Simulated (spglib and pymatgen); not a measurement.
Simulated powder pattern, Co Kα, λ = 1.79026 Å (kinematic, ideal powder, no thermal factors, no anomalous dispersion; the 14 strongest lines at most, above 1 %, up to 2θ = 90°):

```tsv
2θ (°)	I/Imax (%)
20.90	19
25.45	90
31.40	100
39.53	20
40.70	12
46.19	51
48.62	8.7
52.29	20
58.03	8.7
60.33	64
65.22	8.7
68.29	20
73.29	8.4
74.07	26
```

Which structure gives this pattern?
(A) LiCaNiF6, P-31c (No. 163), a = b = 5.1480 Å, c = 9.8702 Å, α = β = 90.00°, γ = 120.00°
(B) LiCaAlF6, P-31c (No. 163), a = b = 5.0832 Å, c = 9.7496 Å, α = β = 90.00°, γ = 120.00°
(C) LiCaFeF6, P-31c (No. 163), a = b = 5.2260 Å, c = 9.9281 Å, α = β = 90.00°, γ = 120.00°
(D) LiCaGaF6, P-31c (No. 163), a = b = 5.1702 Å, c = 9.8781 Å, α = β = 90.00°, γ = 120.00°

A, LiCaNiF6, P-31c (No. 163), a = b = 5.1480 Å, c = 9.8702 Å, α = β = 90.00°, γ = 120.00°

Other candidates: LiCaGaF6, DFT-relaxed, Materials Project mp-12829; LiCaAlF6, DFT-relaxed, Materials Project mp-6134; LiCaFeF6, DFT-relaxed, Materials Project mp-1211093.

Coordinates from mp-559584 of the Materials Project (computed, not measured). (spglib and pymatgen; tolerance 0.01 Å.)
